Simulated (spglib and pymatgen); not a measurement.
```cif
data_Cu4Hf4Se12Tl4
_chemical_formula_sum 'Hf4 Tl4 Cu4 Se12'
_space_group_name_H-M_alt 'Cmcm'
_space_group_IT_number 63
_space_group_name_Hall '-C 2c 2'
_cell_length_a 3.85306
_cell_length_b 14.90812
_cell_length_c 10.14654
_cell_angle_alpha 90.000
_cell_angle_beta 90.000
_cell_angle_gamma 90.000
loop_
_atom_site_label
_atom_site_type_symbol
_atom_site_symmetry_multiplicity
_atom_site_Wyckoff_symbol
_atom_site_fract_x
_atom_site_fract_y
_atom_site_fract_z
_atom_site_occupancy
Hf1 Hf 4 a 0.00000 0.00000 0.00000 1
Tl1 Tl 4 c 0.00000 0.24813 0.25000 1
Cu1 Cu 4 c 0.00000 0.53550 0.25000 1
Se1 Se 8 f 0.00000 0.62352 0.04877 1
Se2 Se 4 c 0.00000 0.06657 0.75000 1
```

Problem. Compute the powder pattern for neutron radiation (λ = 1.5401 Å).

Solution. Simulated powder pattern, neutron, λ = 1.5401 Å (kinematic, ideal powder, no thermal factors, coherent scattering alone; the 30 strongest lines at most, above 1 %, up to 2θ = 90°):

```tsv
2θ (°)	d (Å)	I/Imax (%)	hkl
11.86	7.454	35	(020)
28.96	3.080	21	(023)
29.30	3.045	20	(130)
29.71	3.004	29	(042)
30.62	2.916	100	(131)
34.31	2.611	56	(132)
35.34	2.537	45	(004)
35.80	2.506	20	(113)
39.79	2.263	14	(133)
40.37	2.231	21	(062)
42.21	2.138	54	(152)
47.12	1.927	44	(200)
49.67	1.833	15	(171)
52.24	1.749	15	(082)
54.26	1.689	64	(135)
56.29	1.632	43	(173)
56.70	1.622	18	(242)
60.25	1.534	36	(204)
63.75	1.458	19	(262)
65.15	1.430	16	(0 10 2)
72.97	1.295	18	(282)
77.20	1.234	22	(331)
79.23	1.208	15	(332)
79.72	1.201	16	(0 10 5)
79.78	1.201	19	(048)
84.17	1.149	19	(352)
84.22	1.148	23	(2 10 2)
84.59	1.144	26	(177)
85.78	1.131	15	(266)
88.95	1.099	19	(1 13 0)
```

Coordinates from mp-9397 of the Materials Project (computed, not measured). Analysis: spglib and pymatgen, 0.01 Å.
